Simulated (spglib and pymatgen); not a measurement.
An unreduced description of a crystal follows.

```xyz
4
Lattice="-2.2315 4.6883 3.3708 1.5444 -2.9974 5.1915 3.8977 -0.9880 -1.7300" Properties=species:S:1:pos:R:3 pbc="T T T"
Dy     2.8374    -0.5176    -1.0023
Dy     2.4939     0.3278     3.2788
Sb     1.7217     1.8266     0.6830
Sb     3.6096    -2.0163     1.5934
```

**Question.** Reduce this cell to its standard setting and name the space group.

**Answer.** Cubic, point group m-3m, Pearson symbol cF8, rock salt structure; the primitive cell holds 2 atoms. Sites, in one of the equivalent choices of origin:

Space group Fm-3m (No. 225); a = b = c = 6.1905 Å, α = β = γ = 90.00°

```
atom  site  symmetry       x       y       z
----  ----  --------  ------  ------  ------
Dy      4a      m-3m  0.0000  0.0000  0.0000
Sb      4b      m-3m  0.5000  0.5000  0.5000
```

The structure is the DFT-relaxed one (GGA, GGA+U or r2SCAN) of Materials Project entry mp-1007. By spglib and pymatgen, symprec 0.01 Å.
